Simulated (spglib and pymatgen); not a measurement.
Simulated powder pattern, Cu Kα1, λ = 1.54056 Å (kinematic, ideal powder, no thermal factors, no anomalous dispersion; the 14 strongest lines at most, above 1 %, up to 2θ = 90°):

```json
[
 {"2θ (°)": "14.67", "I/Imax (%)": "48"},
 {"2θ (°)": "29.58", "I/Imax (%)": "49"},
 {"2θ (°)": "35.85", "I/Imax (%)": "100"},
 {"2θ (°)": "38.17", "I/Imax (%)": "59"},
 {"2θ (°)": "41.81", "I/Imax (%)": "40"},
 {"2θ (°)": "52.05", "I/Imax (%)": "35"},
 {"2θ (°)": "58.31", "I/Imax (%)": "22"},
 {"2θ (°)": "62.86", "I/Imax (%)": "24"},
 {"2θ (°)": "64.94", "I/Imax (%)": "8.2"},
 {"2θ (°)": "65.20", "I/Imax (%)": "17"},
 {"2θ (°)": "70.99", "I/Imax (%)": "25"},
 {"2θ (°)": "74.53", "I/Imax (%)": "12"},
 {"2θ (°)": "75.98", "I/Imax (%)": "7.9"},
 {"2θ (°)": "85.92", "I/Imax (%)": "8.5"}
]
```

### Question
Which structure gives this pattern?
A) NiAuO2, P6₃/mmc (No. 194), a = b = 2.9543 Å, c = 12.0680 Å, α = β = 90.00°, γ = 120.00°
B) NiH2O2, P-3m1 (No. 164), a = b = 3.1251 Å, c = 4.4734 Å, α = β = 90.00°, γ = 120.00°
C) AgAuO2, P2₁/c (No. 14), a = 5.6116 Å, b = 3.8788 Å, c = 5.4793 Å, α = γ = 90.00°, β = 104.01°
D) NaAuO2, C2/m (No. 12), a = 6.5252 Å, b = 3.0220 Å, c = 6.1002 Å, α = γ = 90.00°, β = 118.14°

### Answer
A, NiAuO2, P6₃/mmc (No. 194), a = b = 2.9543 Å, c = 12.0680 Å, α = β = 90.00°, γ = 120.00°

Other candidates: AgAuO2, DFT-relaxed, Materials Project mp-996983; NaAuO2, DFT-relaxed, Materials Project mp-997089; NiH2O2, DFT-relaxed, Materials Project mp-27912.

Structure: Materials Project mp-997095, relaxed with DFT. Worked out with spglib and pymatgen to 0.01 Å.
